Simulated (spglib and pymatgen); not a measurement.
# SrRuO3 in Imma

Space group Imma (No. 74); a = 5.530 Å, b = 7.823 Å, c = 5.625 Å, α = β = γ = 90.00°

```json
[
 {"atom": "Sr", "site": "4e", "symmetry": "mm2", "x": "0.0000", "y": "0.2500", "z": "0.0033"},
 {"atom": "Ru", "site": "4b", "symmetry": "2/m..", "x": "0.0000", "y": "0.0000", "z": "0.5000"},
 {"atom": "O", "site": "8g", "symmetry": ".2.", "x": "0.2500", "y": "0.0339", "z": "0.2500"},
 {"atom": "O", "site": "4e", "symmetry": "mm2", "x": "0.0000", "y": "0.2500", "z": "0.5625"}
]
```

All O atoms are moved by 0.15 Å along [110], the rest is kept.

Which space group has the crystal after this change?

Monoclinic, point group m (order 2, from 8), Pearson symbol mS20. Sites in one of the equivalent settings:

Space group Cc (No. 9); a = 9.580 Å, b = 5.625 Å, c = 5.530 Å, α = 90.00°, β = 125.25°, γ = 90.00°

| atom | site | symmetry | x | y | z |
|---|---|---|---|---|---|
| Sr | 4a | 1 | 0.0000 | 0.2533 | 0.2500 |
| Ru | 4a | 1 | 0.2500 | 0.2500 | 0.0000 |
| O | 4a | 1 | 0.2005 | 0.5000 | 0.2161 |
| O | 4a | 1 | 0.2682 | 0.0000 | 0.2839 |
| O | 4a | 1 | 0.4843 | 0.3125 | 0.2500 |

Coordinates from mp-34212 of the Materials Project (computed, not measured). By spglib and pymatgen, symprec 0.01 Å.
